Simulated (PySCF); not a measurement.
Gas-phase reaction: CdCl2 + I2 → CdI2 + Cl2

Method: PySCF energies plus ideal-gas RRHO corrections (1 bar). † marks an energy on the PBE0/def2-TZVP geometry and frequencies; other levels use their own. MP2 and CCSD(T) freeze the core. All species are closed-shell singlets. B3LYP is the form with VWN-RPA correlation. Cd, I: scalar-relativistic def2 core potential, no spin-orbit coupling. MP2 isn't extrapolated to the basis-set limit; its ΔH°(298 K) is 87.8 kJ in def2-SVP and 86.4 kJ in def2-TZVPP. CCSD(T) isn't extrapolated to the basis-set limit; its ΔH°(298 K) is 85.8 kJ in def2-SVP and 88.6 kJ in def2-TZVPP. The harmonic model lacks anharmonicity and excited electronic states, which grow with temperature; levels with a mode under 35 cm⁻¹ are left out. Soft modes under 120 cm⁻¹ make the harmonic entropy rough for CdCl2, CdI2.

| level | ΔE electronic, kJ | ΔH°(298 K), kJ | ΔS°(298 K), J/K | ΔG°(600 K), kJ |
|---|---|---|---|---|
| B3LYP/def2-TZVP† | 89 | 89 | 1 | 88 |
| BLYP/def2-TZVP† | 88 | 89 | 1 | 88 |
| CCSD(T)/def2-TZVPP† | 88 | 89 | 1 | 88 |
| MP2/def2-SVP† | 88 | 88 | 1 | 87 |
| MP2/def2-TZVPP† | 86 | 86 | 1 | 86 |
| PBE/def2-SVP | 96 | 96 | 1 | 95 |
| PBE/def2-TZVP† | 83 | 83 | 1 | 82 |
| PBE0/def2-QZVP† | 90 | 90 | 1 | 89 |
| PBE0/def2-SVP† | 98 | 99 | 1 | 98 |
| PBE0/def2-TZVP | 84 | 84 | 1 | 83 |
| r2SCAN/def2-TZVP† | 91 | 91 | 1 | 90 |
ΔH° is lowest at PBE/def2-TZVP† and highest at PBE0/def2-SVP†. No reference value is set beside these.
